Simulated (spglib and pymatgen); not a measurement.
Simulated powder pattern, Cu Kα, λ = 1.54184 Å (kinematic, ideal powder, no thermal factors, no anomalous dispersion; the 14 strongest lines at most, above 1 %, up to 2θ = 90°):

```tsv
2θ (°)	I/Imax (%)
12.37	52
24.88	25
30.33	100
33.12	11
34.52	20
37.49	17
41.66	26
43.02	12
43.82	13
56.01	14
56.95	12
59.27	15
67.49	16
87.09	8.5
```

Q: Which structure gives this pattern?
(A) CsRb3, Pm-3m (No. 221), a = b = c = 7.3920 Å, α = β = γ = 90.00°
(B) Mg3Tl, Pm-3m (No. 221), a = b = c = 4.4731 Å, α = β = γ = 90.00°
(C) La3Tl, I4/mmm (No. 139), a = b = 4.9799 Å, c = 10.5096 Å, α = β = γ = 90.00°
(D) RbTl3, P6₃/mmc (No. 194), a = b = 8.2632 Å, c = 5.1964 Å, α = β = 90.00°, γ = 120.00°

A: D, RbTl3, P6₃/mmc (No. 194), a = b = 8.2632 Å, c = 5.1964 Å, α = β = 90.00°, γ = 120.00°

Other candidates: Mg3Tl, DFT-relaxed, Materials Project mp-1185786; La3Tl, DFT-relaxed, Materials Project mp-1185103; CsRb3, DFT-relaxed, Materials Project mp-1183945.

Coordinates from mp-867797 of the Materials Project (computed, not measured). Worked out with spglib and pymatgen to 0.01 Å.
